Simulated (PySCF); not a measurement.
Gas-phase reaction: SnH2Cl2 + 4 C2H5 = Sn(CH3)4 + C4H8 (cyclic) + 2 HCl

Computed with PySCF (xtb for GFN2) and rigid-rotor harmonic-oscillator thermochemistry at 1 bar. S°(298 K) at PBE0/def2-TZVP differs from the NASA 1993 table for C2H5 (+9 J/mol/K); whether the harmonic model or the table's entry is off was not settled. † marks an energy on the PBE0/def2-TZVP geometry and frequencies; other levels use their own. MP2 freezes the core. Open shells (unrestricted): C2H5 (multiplicity 2); the rest are closed-shell singlets. GFN2 has no spin-polarisation term. B3LYP is the form with VWN-RPA correlation. Sn: scalar-relativistic def2 core potential, no spin-orbit coupling. SnH2Cl2: computed as isolated molecules; such fragments, hydroxides, amides, oligomers or adducts are transient or little studied in the gas. MP2 isn't extrapolated to the basis-set limit; its ΔH°(298 K) is -476.6 kJ in def2-SVP and -537.8 kJ in def2-TZVPP. The harmonic model lacks anharmonicity and excited electronic states, which grow with temperature; levels with a mode under 35 cm⁻¹ are left out. Internal rotation in C2H5, Sn(CH3)4 is treated as a harmonic vibration of one conformer, which makes the entropy rough. Soft modes under 120 cm⁻¹ make the harmonic entropy rough for SnH2Cl2.

```json
[
 {"level": "B3LYP/def2-TZVP†", "ΔE electronic, kJ": "-415", "ΔH°(298 K), kJ": "-382", "ΔS°(298 K), J/K": "-292", "ΔG°(2500 K), kJ": "320"},
 {"level": "GFN2-xTB", "ΔE electronic, kJ": "-554", "ΔH°(298 K), kJ": "-515", "ΔS°(298 K), J/K": "-294", "ΔG°(2500 K), kJ": "206"},
 {"level": "HF/def2-TZVP†", "ΔE electronic, kJ": "-189", "ΔH°(298 K), kJ": "-156", "ΔS°(298 K), J/K": "-292", "ΔG°(2500 K), kJ": "546"},
 {"level": "M06-2X/def2-TZVP†", "ΔE electronic, kJ": "-485", "ΔH°(298 K), kJ": "-452", "ΔS°(298 K), J/K": "-292", "ΔG°(2500 K), kJ": "250"},
 {"level": "MP2/def2-SVP†", "ΔE electronic, kJ": "-510", "ΔH°(298 K), kJ": "-477", "ΔS°(298 K), J/K": "-292", "ΔG°(2500 K), kJ": "225"},
 {"level": "MP2/def2-TZVPP†", "ΔE electronic, kJ": "-571", "ΔH°(298 K), kJ": "-538", "ΔS°(298 K), J/K": "-292", "ΔG°(2500 K), kJ": "164"},
 {"level": "PBE/def2-SVP", "ΔE electronic, kJ": "-462", "ΔH°(298 K), kJ": "-428", "ΔS°(298 K), J/K": "-287", "ΔG°(2500 K), kJ": "258"},
 {"level": "PBE/def2-TZVP†", "ΔE electronic, kJ": "-468", "ΔH°(298 K), kJ": "-435", "ΔS°(298 K), J/K": "-292", "ΔG°(2500 K), kJ": "267"},
 {"level": "PBE0/def2-TZVP", "ΔE electronic, kJ": "-454", "ΔH°(298 K), kJ": "-421", "ΔS°(298 K), J/K": "-292", "ΔG°(2500 K), kJ": "281"},
 {"level": "r2SCAN/def2-TZVP†", "ΔE electronic, kJ": "-404", "ΔH°(298 K), kJ": "-370", "ΔS°(298 K), J/K": "-292", "ΔG°(2500 K), kJ": "332"},
 {"level": "LDA/def2-TZVP†", "ΔE electronic, kJ": "-599", "ΔH°(298 K), kJ": "-566", "ΔS°(298 K), J/K": "-292", "ΔG°(2500 K), kJ": "136"}
]
```
ΔH° is lowest at LDA/def2-TZVP† and highest at HF/def2-TZVP†. No reference value is set beside these.
